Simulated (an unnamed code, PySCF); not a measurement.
Members of the series Al-XY, Y = fluoro; each row names its spin state. All species are isolated molecules in the gas phase. One relaxed conformer stands for each flexible species; it need not be the lowest. Strings in code marks are SMILES.

Quantity: adiabatic spin-state energy, in kcal/mol. HF references are unrestricted for open shells and restricted for singlets. The restricted reference of `[F][Al-][F]`, `[OH][Al-][F]` and `[F][Al-][SH]` is unstable towards unrestricted orbitals. Levels without diffuse functions put anions too high.

Level 1: frozen-core CCSD(T)/aug-cc-pVQZ // PBE0-D3(BJ)/def2-TZVPD (unnamed code)
Level 2: SVWN5/6-31G* // PBE0-D3(BJ)/def2-TZVPD (PySCF)
Level 3: frozen-core MP2/6-31G* // PBE0-D3(BJ)/def2-TZVPD (PySCF)
Level 4: HF/3-21G // PBE0-D3(BJ)/def2-TZVPD (PySCF)

```csv
species,level 1,level 2,level 3,level 4
`[F][Al-][SH]`: multiplicity 3 minus multiplicity 1,40.1,44.1,39.1,33.6
`[OH][Al-][F]`: multiplicity 3 minus multiplicity 1,42.5,50.3,45.3,39.5
`[F][Al-][F]`: multiplicity 3 minus multiplicity 1,44.4,54.3,47.9,42.2
```
